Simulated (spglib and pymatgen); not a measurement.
Simulated powder pattern, Co Kα, λ = 1.79026 Å (kinematic, ideal powder, no thermal factors, no anomalous dispersion; the 14 strongest lines at most, above 1 %, up to 2θ = 90°):

```csv
2θ (°),I/Imax (%)
32.49,39
35.41,59
38.33,100
39.05,72
40.19,20
54.63,7.9
59.86,25
61.87,25
65.01,37
68.03,35
74.92,10
79.10,12
81.34,7.9
82.07,14
```

**Question.** To which candidate does the pattern belong?
A) BaYMn2O6, C2/m (No. 12), a = 7.9434 Å, b = 7.8013 Å, c = 7.8561 Å, α = γ = 90.00°, β = 90.52°
B) BaGdCo2O5, P4/mmm (No. 123), a = b = 3.8689 Å, c = 7.5816 Å, α = β = γ = 90.00°
C) Ba3Y2WO9, Immm (No. 71), a = 6.0443 Å, b = 8.5614 Å, c = 18.1313 Å, α = β = γ = 90.00°
D) BaYCo4O7, P6₃mc (No. 186), a = b = 6.4002 Å, c = 10.4209 Å, α = β = 90.00°, γ = 120.00°

**Answer.** D, BaYCo4O7, P6₃mc (No. 186), a = b = 6.4002 Å, c = 10.4209 Å, α = β = 90.00°, γ = 120.00°

Other candidates: BaGdCo2O5, DFT-relaxed, Materials Project mp-1080062; BaYMn2O6, DFT-relaxed, Materials Project mp-555455; Ba3Y2WO9, DFT-relaxed, Materials Project mp-1228087.

The structure is the DFT-relaxed one (GGA, GGA+U or r2SCAN) of Materials Project entry mp-19151. By spglib and pymatgen, symprec 0.01 Å.
